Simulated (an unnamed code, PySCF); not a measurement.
Zr(OH)3(NH2) (H₅NO₃Zr), SMILES [NH2][Zr]([OH])([OH])[OH], multiplicity 1. Atoms are numbered in the order given.

```xyz
10

Zr    -0.0183     0.0453    -0.0781
O      1.3617     0.9417     0.9510
H      2.1728     1.3634     1.2384
O      0.2908    -1.8370    -0.4370
H      0.6177    -2.6710    -0.7770
O     -0.2300     0.9747    -1.7751
H     -0.6216     1.4817    -2.4878
N     -1.7408     0.1538     1.0340
H     -1.9769     0.8867     1.7022
H     -2.5150    -0.5090     1.0052
```
Charge 0, spin multiplicity 1.

The structure is a stationary point at B3LYP-D3(BJ)/def2-SVP. The multiplicity is an assumed one; no other spin state was optimised. The structure was generated by enumeration; whether it is a known compound was not checked. The def2 effective core potentials stand for the cores of Zr; spin–orbit coupling is left out. One conformer was computed; it need not be the lowest.

Two levels are set side by side: PBE-D3(BJ)/def2-SVP (unnamed code) and B3LYP-D3(BJ)/def2-SVP (unnamed code). Each level has its own optimised geometry; the coordinates shown are those of the second. Frequencies come from the Hessian of PySCF at each geometry. Differences are taken from unrounded values.

| quantity | B3LYP-D3(BJ) |
|---|---|
| mean bond length (Å) | 1.422 |
| bond Zr1–O2 (Å) | 1.941 |
| bond Zr1–O4 (Å) | 1.941 |
| bond Zr1–O6 (Å) | 1.946 |
| bond Zr1–N8 (Å) | 2.053 |
| bond O2–H3 (Å) | 0.958 |
| bond O4–H5 (Å) | 0.958 |
| bond O6–H7 (Å) | 0.958 |
| bond N8–H9 (Å) | 1.020 |
| bond N8–H10 (Å) | 1.020 |
| highest harmonic wavenumber (cm⁻¹) | 3975 |
| mean harmonic wavenumber (cm⁻¹) | 1120 |
| zero-point energy (kcal/mol) | 38.44 |

Task: What does PBE-D3(BJ) give, and how far is it from B3LYP-D3(BJ)? (Estimate from the structure and the level; the computed values follow.)

Result: 
```json
[
 {"quantity": "mean bond length (Å)", "PBE-D3(BJ)": "1.428", "PBE-D3(BJ) minus B3LYP-D3(BJ)": "0.006"},
 {"quantity": "bond Zr1–O2 (Å)", "PBE-D3(BJ)": "1.947", "PBE-D3(BJ) minus B3LYP-D3(BJ)": "0.006"},
 {"quantity": "bond Zr1–O4 (Å)", "PBE-D3(BJ)": "1.947", "PBE-D3(BJ) minus B3LYP-D3(BJ)": "0.006"},
 {"quantity": "bond Zr1–O6 (Å)", "PBE-D3(BJ)": "1.953", "PBE-D3(BJ) minus B3LYP-D3(BJ)": "0.006"},
 {"quantity": "bond Zr1–N8 (Å)", "PBE-D3(BJ)": "2.052", "PBE-D3(BJ) minus B3LYP-D3(BJ)": "-0.001"},
 {"quantity": "bond O2–H3 (Å)", "PBE-D3(BJ)": "0.966", "PBE-D3(BJ) minus B3LYP-D3(BJ)": "0.008"},
 {"quantity": "bond O4–H5 (Å)", "PBE-D3(BJ)": "0.966", "PBE-D3(BJ) minus B3LYP-D3(BJ)": "0.008"},
 {"quantity": "bond O6–H7 (Å)", "PBE-D3(BJ)": "0.967", "PBE-D3(BJ) minus B3LYP-D3(BJ)": "0.008"},
 {"quantity": "bond N8–H9 (Å)", "PBE-D3(BJ)": "1.026", "PBE-D3(BJ) minus B3LYP-D3(BJ)": "0.007"},
 {"quantity": "bond N8–H10 (Å)", "PBE-D3(BJ)": "1.026", "PBE-D3(BJ) minus B3LYP-D3(BJ)": "0.007"},
 {"quantity": "highest harmonic wavenumber (cm⁻¹)", "PBE-D3(BJ)": "3868", "PBE-D3(BJ) minus B3LYP-D3(BJ)": "-107"},
 {"quantity": "mean harmonic wavenumber (cm⁻¹)", "PBE-D3(BJ)": "1089", "PBE-D3(BJ) minus B3LYP-D3(BJ)": "-31"},
 {"quantity": "zero-point energy (kcal/mol)", "PBE-D3(BJ)": "37.38", "PBE-D3(BJ) minus B3LYP-D3(BJ)": "-1.06"}
]
```

GGA bonds tend to be longer and softer than those of functionals with exact exchange. Differences between two approximate levels are no errors against the true value.
